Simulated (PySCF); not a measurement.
Gas-phase reaction: GeH₃ + HF = GeH₃F + H

Computed with PySCF and rigid-rotor harmonic-oscillator thermochemistry at 1 bar. † marks an energy on the PBE0/def2-TZVP geometry and frequencies; other levels use their own. CCSD(T) freezes the core. 6-31G* has spherical d functions here. Open shells (unrestricted): GeH₃ (multiplicity 2), H (multiplicity 2); the rest are closed-shell singlets. B3LYP is the form with VWN-RPA correlation. Ge: all electrons, no relativistic terms. GeH₃: computed as isolated molecules; such fragments, hydroxides, amides, oligomers or adducts are transient or little studied in the gas. CCSD(T) isn't extrapolated to the basis-set limit.

| level | ΔH°(298 K), kJ |
|---|---|
| B3LYP/def2-TZVP† | 36 |
| BLYP/def2-TZVP† | 35 |
| CCSD(T)/def2-SVP† | (withheld) |
| HF/6-31G* | (withheld) |
| PBE/def2-TZVP† | 29 |

What belongs in the gaps?


- CCSD(T)/def2-SVP†, ΔH°(298 K), kJ: 27
- HF/6-31G*, ΔH°(298 K), kJ: -11
